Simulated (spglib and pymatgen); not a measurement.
Film: Pr3Zn11, Immm (No. 71), a = 4.5156 Å, b = 9.0089 Å, c = 13.3658 Å, α = β = γ = 90.00°.

Substrate: MgO, Fm-3m (No. 225), a = b = c = 4.1940 Å, α = β = γ = 90.00°; face (001).

Question: Find a small coincidence cell for low-index faces of Pr3Zn11 on MgO (001), and its misfit.

Answer: Several could match; the one computed here: lattice matching after Zur and McGill, cells up to 250 Å², about 3 % in length and 1 % in angle, strain as put on the film; geometry alone, chemistry at the interface ignored.

```json
[
 {"film face": "(100)", "film meshes": "2", "substrate meshes": "27", "area (Å²)": "237.5", "side 1 (Å)": "8.90", "side 2 (Å)": "26.69", "angle (°)": "90.0", "strain 1 (%)": "-1.2", "strain 2 (%)": "-0.2"},
 {"film face": "(010)", "film meshes": "3", "substrate meshes": "20", "area (Å²)": "175.9", "side 1 (Å)": "13.26", "side 2 (Å)": "13.26", "angle (°)": "90.0", "strain 1 (%)": "-0.8", "strain 2 (%)": "-2.1"},
 {"film face": "(001)", "film meshes": "2", "substrate meshes": "9", "area (Å²)": "79.2", "side 1 (Å)": "8.90", "side 2 (Å)": "8.90", "angle (°)": "90.0", "strain 1 (%)": "-1.2", "strain 2 (%)": "-1.5"},
 {"film face": "(110)", "film meshes": "none", "substrate meshes": "–", "area (Å²)": "–", "side 1 (Å)": "–", "side 2 (Å)": "–", "angle (°)": "–", "strain 1 (%)": "–", "strain 2 (%)": "–"}
]
```

MgO: Structure: Materials Project mp-1265, relaxed with DFT.

Structure: Materials Project mp-1104934, relaxed with DFT. (spglib and pymatgen; tolerance 0.01 Å.)
